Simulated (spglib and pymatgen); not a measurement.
Al(Ni₁₀B₇)₂: a form to analyse

This cell was written in a non-standard basis with a shifted origin.

```cif
data_AlB14Ni20
_chemical_formula_sum 'Al1 B14 Ni20'
_space_group_name_H-M_alt 'P 1'
_space_group_IT_number 1
_cell_length_a 7.53572
_cell_length_b 13.05224
_cell_length_c 10.65711
_cell_angle_alpha 144.736
_cell_angle_beta 45.000
_cell_angle_gamma 106.779
loop_
_space_group_symop_operation_xyz
  'x, y, z'
loop_
_atom_site_label
_atom_site_type_symbol
_atom_site_fract_x
_atom_site_fract_y
_atom_site_fract_z
_atom_site_occupancy
Al1 Al 0.35279 0.00375 0.26682 1
B1 B 0.11227 0.62401 0.69721 1
B2 B 0.90519 0.00375 0.99062 1
B3 B 0.80039 0.55615 0.09542 1
B4 B 0.11227 0.62401 0.31747 1
B5 B 0.35279 0.38349 0.45669 1
B6 B 0.35279 0.00375 0.54302 1
B7 B 0.35279 0.00375 0.99062 1
B8 B 0.35279 0.62401 0.69721 1
B9 B 0.59331 0.38349 0.21617 1
B10 B 0.35279 0.62401 0.07695 1
B11 B 0.80039 0.00375 0.54302 1
B12 B 0.90519 0.45135 0.43822 1
B13 B 0.35279 0.38349 0.83643 1
B14 B 0.59331 0.38349 0.83643 1
Ni1 Ni 0.35279 0.76085 0.40247 1
Ni2 Ni 0.35279 0.66959 0.93266 1
Ni3 Ni 0.01863 0.00375 0.26682 1
Ni4 Ni 0.68447 0.33791 0.93514 1
Ni5 Ni 0.68695 0.00375 0.93266 1
Ni6 Ni 0.02111 0.66959 0.59850 1
Ni7 Ni 0.35279 0.24665 0.88827 1
Ni8 Ni 0.86699 0.24665 0.37407 1
Ni9 Ni 0.86699 0.24665 0.13117 1
Ni10 Ni 0.68695 0.00375 0.26682 1
Ni11 Ni 0.01863 0.33791 0.93514 1
Ni12 Ni 0.83859 0.76085 0.40247 1
Ni13 Ni 0.68695 0.66959 0.93266 1
Ni14 Ni 0.68695 0.66959 0.59850 1
Ni15 Ni 0.35279 0.33791 0.60098 1
Ni16 Ni 0.83859 0.76085 0.15957 1
Ni17 Ni 0.35279 0.76085 0.64537 1
Ni18 Ni 0.01863 0.00375 0.60098 1
Ni19 Ni 0.01863 0.33791 0.60098 1
Ni20 Ni 0.35279 0.24665 0.13117 1
```

Question: Determine the space group and list the independent atoms.

Answer: Cubic, point group m-3m, Pearson symbol cF140; the primitive cell holds 35 atoms. Sites, in one of the equivalent choices of origin:

Space group Fm-3m (No. 225); a = 10.6571 Å, b = 10.6571 Å, c = 10.6571 Å, α = 90.00°, β = 90.00°, γ = 90.00°

```csv
atom,site,symmetry,x,y,z
Al,4a,m-3m,0.0000,0.0000,0.0000
Ni,48h,m.m2,0.0000,0.1671,0.1671
Ni,32f,.3m,0.3786,0.3786,0.3786
B,24e,4m.m,0.0000,0.0000,0.2762
B,32f,.3m,0.1899,0.1899,0.1899
```

Coordinates from mp-505473 of the Materials Project (computed, not measured). (spglib and pymatgen; tolerance 0.01 Å.)
